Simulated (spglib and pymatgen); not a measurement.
Simulated powder pattern, Fe Kα, λ = 1.93735 Å (kinematic, ideal powder, no thermal factors, no anomalous dispersion; the 14 strongest lines at most, above 1 %, up to 2θ = 90°):

| 2θ (°) | I/Imax (%) |
|---|---|
| 30.49 | 58 |
| 33.76 | 14 |
| 34.19 | 36 |
| 34.30 | 100 |
| 35.81 | 86 |
| 36.11 | 64 |
| 42.57 | 29 |
| 44.14 | 15 |
| 50.26 | 14 |
| 50.58 | 28 |
| 57.03 | 17 |
| 63.04 | 24 |
| 64.75 | 14 |
| 67.14 | 14 |

**Question.** Which structure gives this pattern?
A) Cs2SO4, Pnma (No. 62), a = 8.2540 Å, b = 6.2504 Å, c = 10.9433 Å, α = β = γ = 90.00°
B) CsNO3, Pa-3 (No. 205), a = b = c = 9.3043 Å, α = β = γ = 90.00°
C) Cs2MoO4, Pnma (No. 62), a = 8.5367 Å, b = 6.5383 Å, c = 11.6064 Å, α = β = γ = 90.00°
D) K2SO4, Pnma (No. 62), a = 7.4296 Å, b = 5.7367 Å, c = 10.0158 Å, α = β = γ = 90.00°

**Answer.** A, Cs2SO4, Pnma (No. 62), a = 8.2540 Å, b = 6.2504 Å, c = 10.9433 Å, α = β = γ = 90.00°

Other candidates: CsNO3, DFT-relaxed, Materials Project mp-1196533; Cs2MoO4, DFT-relaxed, Materials Project mp-1194312; K2SO4, DFT-relaxed, Materials Project mp-4529.

Structure: Materials Project mp-505782, relaxed with DFT. By spglib and pymatgen, symprec 0.01 Å.
